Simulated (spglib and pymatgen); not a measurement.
```
ZnP2
1.0
    5.05272     0.00000     0.00000
    0.00000     5.05272     0.00000
    0.00000     0.00000    18.41534
Zn P
8 16
Cartesian
  1.74319   4.36070   8.27162
  3.21838   4.26955   3.66778
  3.30953   0.69202  17.47929
  1.83434   0.78317  12.87545
  4.26955   3.21838  14.74756
  0.69202   3.30953   0.93605
  0.78317   1.83434   5.53989
  4.36070   1.74319  10.14372
  5.00477   0.09282   6.92343
  2.43354   2.47841   2.31960
  0.04795   4.95990  16.13110
  2.61918   2.57431  11.52727
  2.47841   2.43354  16.09574
  4.95990   0.04795   2.28424
  2.57431   2.61918   6.88807
  0.09282   5.00477  11.49191
  4.05577   1.61318   1.09111
  0.91318   1.52941  14.90261
  0.99695   3.43954  10.29878
  4.13954   3.52331   5.69494
  1.52941   0.91318   3.51273
  3.43954   0.99695   8.11656
  3.52331   4.13954  12.72040
  1.61318   4.05577  17.32423
```

Problem. Compute the reciprocal basis b1, b2, b3 (a_i·b_j = 2π δ_ij).

Solution. rows in 1/Å:
```
1.2435  0.0000  0.0000
0.0000  1.2435  0.0000
0.0000  0.0000  0.3412
```

Zone volume 0.5276 Å⁻³.

Problem. How many irreducible k-points remain of a Γ-centred 6×6×2 mesh, with time reversal?

Solution. 20 of 72.

Coordinates from mp-11025 of the Materials Project (computed, not measured). By spglib and pymatgen, symprec 0.01 Å.
